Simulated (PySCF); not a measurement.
Precursor series Ta F-CH3. All species are isolated molecules in the gas phase.

All values below come from TPSSh-D3(BJ)/def2-TZVP // PBE-D3(BJ)/def2-SVP (PySCF 2.14.0). 

```json
[
 {"species": "0 of 5 F replaced by CH3 ([Ta(F)5])", "charge on the central atom (Mulliken) (e)": "1.76", "HOMO (eV)": "-11.12", "LUMO (eV)": "-3.18"},
 {"species": "1 of 5 F replaced by CH3 ([Ta(F)4(CH3)])", "charge on the central atom (Mulliken) (e)": "1.57", "HOMO (eV)": "?", "LUMO (eV)": "-2.98"},
 {"species": "3 of 5 F replaced by CH3 ([Ta(F)2(CH3)3])", "charge on the central atom (Mulliken) (e)": "?", "HOMO (eV)": "?", "LUMO (eV)": "-2.46"},
 {"species": "4 of 5 F replaced by CH3 ([Ta(F)(CH3)4])", "charge on the central atom (Mulliken) (e)": "1.19", "HOMO (eV)": "-6.79", "LUMO (eV)": "-2.46"},
 {"species": "5 of 5 F replaced by CH3", "charge on the central atom (Mulliken) (e)": "1.18", "HOMO (eV)": "-6.50", "LUMO (eV)": "-2.00"}
]
```

### Question
Some entries are withheld; supply them.

### Answer

- 1 of 5 F replaced by CH3 ([Ta(F)4(CH3)]), HOMO (eV): -8.95
- 3 of 5 F replaced by CH3 ([Ta(F)2(CH3)3]), charge on the central atom (Mulliken) (e): 1.33
- 3 of 5 F replaced by CH3 ([Ta(F)2(CH3)3]), HOMO (eV): -7.18
